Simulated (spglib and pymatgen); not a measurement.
Space group I4/mcm (No. 140); a = b = 9.2681 Å, c = 15.0885 Å, α = β = γ = 90.00°

```json
[
 {"atom": "Cs", "site": "4a", "symmetry": "422", "x": "0.0000", "y": "0.0000", "z": "0.2500"},
 {"atom": "Cs", "site": "8h", "symmetry": "m.2m", "x": "0.1676", "y": "0.3324", "z": "0.0000"},
 {"atom": "Ni", "site": "4b", "symmetry": "-42m", "x": "0.0000", "y": "0.5000", "z": "0.2500"},
 {"atom": "Cl", "site": "4c", "symmetry": "4/m..", "x": "0.0000", "y": "0.0000", "z": "0.0000"},
 {"atom": "Cl", "site": "16l", "symmetry": "..m", "x": "0.3684", "y": "0.1316", "z": "0.1549"}
]
```

Task: Treat the ions as point charges Cs +1, Ni +2, Cl -1: what are the Madelung potentials and the lattice sum per formula unit?

Result: Ewald energy -49.79 eV per Cs3NiCl5 (-4804 kJ/mol). Potentials: Cs (4a) -6.80 V, Cs (8h) -7.49 V, Ni (4b) -17.27 V, Cl (4c) 6.24 V, Cl (16l) 9.26 V (zero of potential: the cell average). This is the point-charge term alone, without repulsion, polarisation or covalency.

Coordinates from mp-1189297 of the Materials Project (computed, not measured). Analysis: spglib and pymatgen, 0.01 Å.
